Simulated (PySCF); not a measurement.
Gas-phase reaction: MoF₆ + FO = MoOF₄ + 3 F

Energies from PySCF, thermal terms from the rigid-rotor harmonic-oscillator model, ideal gas at 1 bar. † marks an energy on the PBE0/def2-TZVP geometry and frequencies. MP2 and CCSD(T) freeze the core. Open shells (unrestricted): FO (multiplicity 2, electronic degeneracy 4), F (multiplicity 2, electronic degeneracy 6); the rest are closed-shell singlets. Spin-orbit splitting is ignored; it lowers the true energy and changes the entropy of FO, F. B3LYP is the form with VWN-RPA correlation. Mo: scalar-relativistic def2 core potential, no spin-orbit coupling. MP2 isn't extrapolated to the basis-set limit; its ΔH°(298 K) is 290.4 kJ in def2-SVP and 337.3 kJ in def2-TZVPP. CCSD(T) isn't extrapolated to the basis-set limit. The harmonic model lacks anharmonicity and excited electronic states, which grow with temperature; levels with a mode under 35 cm⁻¹ are left out. Soft modes under 120 cm⁻¹ make the harmonic entropy rough for MoF₆, MoOF₄. Warning, large T1 diagnostic: MoF₆, MoOF₄ (CCSD(T)/def2-SVP†).

ΔH° and ΔS° at 298 K: B3LYP/def2-TZVP† 410 kJ, 250 J/K; CCSD(T)/def2-SVP† 304 kJ, 250 J/K; HF/def2-TZVP† 28 kJ, 250 J/K; MP2/def2-TZVPP† 337 kJ, 250 J/K.

Question: With the heat capacities included, give log10 K (1 bar) at 500, 1000, 1600, 1800, 2000 K from B3LYP/def2-TZVP†, CCSD(T)/def2-SVP†, HF/def2-TZVP†, MP2/def2-TZVPP†.

Answer: 
```tsv
T (K)	B3LYP/def2-TZVP†	CCSD(T)/def2-SVP†	HF/def2-TZVP†	MP2/def2-TZVPP†
500	-29.7	-18.7	10.2	-22.1
1000	-8.2	-2.6	11.8	-4.4
1600	-0.1	3.4	12.4	2.3
1800	1.4	4.5	12.5	3.5
2000	2.6	5.4	12.6	4.5
```
